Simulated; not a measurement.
Checking a run of the unnamed code on SnP₃ (P1, 8 atoms in the cell). The aim is a self-consistent single point with DFT, LDA (PW92), plane waves, default PAW files made with PBE.

Input:

Input for a build of the unnamed code from before 0.2:
```yaml
crystal:
  lattice:
    - [3.689250, 2.129989, 3.504167]
    - [-3.689250, 2.129989, 3.504167]
    - [0.000000, -4.259979, 3.504167]
  atoms:
    - { symbol: P, position: [0.793264, 0.255807, 0.795818] }
    - { symbol: P, position: [0.793725, 0.796744, 0.254131] }
    - { symbol: P, position: [0.257863, 0.803121, 0.798347] }
    - { symbol: P, position: [0.202007, 0.740116, 0.193973] }
    - { symbol: P, position: [0.741828, 0.200284, 0.205275] }
    - { symbol: P, position: [0.206162, 0.202079, 0.747353] }
    - { symbol: Sn, position: [0.260724, 0.259360, 0.255489] }
    - { symbol: Sn, position: [0.744429, 0.742489, 0.749614] }
kpoints:
  mp_grid: { grid: [5, 5, 5] }
hamiltonian:
  xc: lda
  pseudopotentials: { kind: paw }
scf:
  occupations: { method: cold, width: 0.0735 Ry }
output:
  forces: true
  eigenvalues: true
  stress: true
```

Log, with long lists cut:

```
WARN basis.ecutwfc = 420 eV, the default
WARN dft: RAYON_NUM_THREADS=1 ignored (pool sized by the plan → 1); use --threads N
scf.n_bands auto-derived: 40 (N_el = 58.0; filled up to band 29; 37 by the electrons, moments and atoms)
Pseudopotentials: kind: paw
Pseudopotential: P, paw, valence charge 5
Pseudopotential: Sn, paw, valence charge 14
Crystal: 8 atoms, lattice volume = 165.216 Å³
Basis set: ecut = 420 eV, 3245 PW (Γ)
Bands: 40, of which v1, the nominal top of the filled ones, is band 29 counted from 1 (28 counted from 0)
Symmetry: 1 space group operations
Space group: P1 (ITA 1), of the structure as read, at distance tolerance 5.5e-5 Å
k-points: 63 of 125 (time reversal used)
PAW frozen core: P, regenerated for the run's functional, and the local potential with it
PAW frozen core: Sn, regenerated for the run's functional, and the local potential with it
Initial density: superposition of atomic densities (neutral atoms: chi_scale 0, normalization atom), corrected by the library's trained network
Initial wavefunctions: pseudopotential atomic-orbital guess
Eigensolver: davidson
Functional: x = slater, c = lda
SCF iter   1: F=—  HF=-16115.090942 eV  |F-HF|=—  |Δ(HF+E_count)|=         —  Δρ=5.26e-3  dr2=3.49e-2  ethr=1.77e-3  ⟨swp⟩=8.2  Hψ=13531  notcnv=0
all-band conjugate gradients solve this SCF's bands
preconditioner: auto → Kerker (q_TF=auto, 2.292 Å⁻¹)
SCF iter   2: F=—  HF=-16115.080444 eV  |F-HF|=—  |Δ(HF+E_count)|=   1.05e-2  S|Δr|=    0.00e0  Δρ=3.13e-3  dr2=1.28e-2  ethr=6.02e-5  ⟨swp⟩=2.0  Hψ=3502  notcnv=0
   [... lines left out ...]
SCF iter   6: F=—  HF=-16115.076386 eV  |F-HF|=—  |Δ(HF+E_count)|=   1.97e-5  S|Δr|=    0.00e0  Δρ=2.13e-5  dr2=2.18e-6  ethr=9.50e-8  ⟨swp⟩=2.0  Hψ=4344  notcnv=0
SCF iter   7: F=—  HF=-16115.076385 eV  |F-HF|=—  |Δ(HF+E_count)|=   3.88e-7  S|Δr|=    0.00e0  Δρ=8.51e-6  dr2=1.87e-7  ethr=3.76e-9  ⟨swp⟩=2.4  Hψ=5204  notcnv=0
SCF iter   8: F=-16115.076385 eV  HF=-16115.076385 eV  |F-HF|=1.15e-8  |Δ(HF+E_count)|=   5.97e-8  S|Δr|=    0.00e0  Δρ=2.54e-6  dr2=1.61e-8  ethr=1.72e-10  ⟨swp⟩=10.7  Hψ=13302  notcnv=0
SCF 1 converged in 8 iterations: F = -16115.076385 eV  dr2 = 1.61e-8
Stability not checked (fill_not_monotonic)
Free energy (F): -16115.076385 eV
Internal energy: -16115.463453 eV  (E = F + TS)
E sigma→0 (E₀):  -16115.205408 eV
Entropy (-TS):   0.387067 eV (48.383 meV/atom)
Fermi energy:    8.548858 eV
--- Forces (eV/Å), atoms counted from 1 ---
  atom   1  P      0.19144991    -0.02166871     0.20375903
  atom   2  P      0.15551421    -0.12126037    -0.01966778
  atom   3  P      0.28142489     0.22655285    -0.53919986
   [... lines left out ...]
  atom   8  Sn     0.02566367     0.15561090    -0.17543119
--- Stress (GPa, compression-positive) ---
       -2.021565      -0.482724      -0.674768
       -0.482724      -1.947533       0.077978
       -0.674768       0.077978      -1.895505
  P = ⅓ Tr σ = -1.9549 GPa (-19.549 kbar)
  The stress holds the Pulay correction. Without it, at fixed plane waves, as pw.x and ABINIT print it: P = -2.0042 GPa
```

### Question
Can these results be used? Check the input.

### Answer
The run is not sound. The fault is a smearing width that is far too large. A width of many tenths of an electronvolt moves electrons far across the Fermi level or the gap, and the free energy and its derivatives carry a large smearing term. To fix it, use a width small against the gap or band features. The run converged in 8 iterations without an error; against the sound input the free energy goes up by 9.1 meV/atom, the pressure goes from -1.31 to -1.95 GPa and the largest force hardly changes (0.691 to 0.689 eV/Å).

An input that runs soundly differs in these lines (not the only fix; some lines may just follow from the change or write a value another way):
```diff
-  occupations: { method: cold, width: 0.0735 Ry }
+  occupations: { method: cold, width: 0.0147 Ry }
```

With that input, the run converged in 8 iterations: free energy E − TS (on the zero of these files) -16115.1494 eV; Fermi level (on the code's own zero) 8.69 eV; pressure -1.31 GPa; largest force (vector length) 0.691 eV/Å (DFT, LDA (PW92), plane waves, default PAW files made with PBE).

On the sound input: the starting cell comes from a database of published, mostly measured structures (it also holds non-ambient and calculated ones), without a prior relaxation at this level. Its atoms were displaced at random from the sites of space group no. 166. The unnamed code's pressure includes its estimate of the finite-basis (Pulay) stress. The run gives no clean gap (levels at the Fermi energy touch, overlap or are partly filled at this smearing), which alone does not show that the compound is a metal.
